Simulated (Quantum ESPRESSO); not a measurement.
Sr$_{2}$NbInO$_{6}$: field gradients at the nuclei

```
CELL_PARAMETERS angstrom
      0.00000     4.13932     4.13932
      4.13932     0.00000     4.13932
      4.13932     4.13932     0.00000
ATOMIC_POSITIONS crystal
  Sr 0.75000 0.75000 0.75000
  Sr 0.25000 0.25000 0.25000
  Nb 0.00000 0.00000 0.00000
  In 0.50000 0.50000 0.50000
  O  0.24171 0.75829 0.75829
  O  0.75829 0.24171 0.24171
  O  0.75829 0.24171 0.75829
  O  0.24171 0.75829 0.24171
  O  0.75829 0.75829 0.24171
  O  0.24171 0.24171 0.75829
```
Geometry: a computed entry of the Materials Project; it was not checked against measured cells. It is Sr2NbInO6 in Fm-3m; whether this form has been observed was not checked. Stability against distortions was not tested. Forces on the atoms reach 0.46 eV/Å at this level. The run has no spin polarisation.

Convention: |Vzz| is the largest principal value, η_Q = (Vxx − Vyy)/Vzz, |C_Q| = |eQVzz/h|. Cores are frozen. Against all-electron runs on small test molecules, this scheme's |Vzz| missed by −2 to +6 % on O.

Quadrupole moments taken as inputs (sizes, barn, from the tables of PySCF and pymatgen): ⁸⁷Sr 0.305, ⁹³Nb 0.32, ¹¹⁵In 0.77, ¹⁷O 0.0256.

What do the calculations give at each independent site (field gradients by the PAW reconstruction of the field gradient on a scalar-relativistic PBE ground state (a modified build of Quantum ESPRESSO, JTH datasets), 22.5 Ha, k-mesh 5×5×5 through Γ)?


| site | site symmetry | Vzz (a.u.) | η_Q | ∣C_Q∣ (MHz) |
|---|---|---|---|---|
| Sr (atoms 1, 2) | -43m | 0 | – | 0 (⁸⁷Sr) |
| Nb (atom 3) | m-3m | 0 | – | 0 (⁹³Nb) |
| In (atom 4) | m-3m | 0 | – | 0 (¹¹⁵In) |
| O (atoms 5, 6, 7, 8, 9, 10) | 4mm | 0.269 | 0.00 | 1.62 (¹⁷O) |
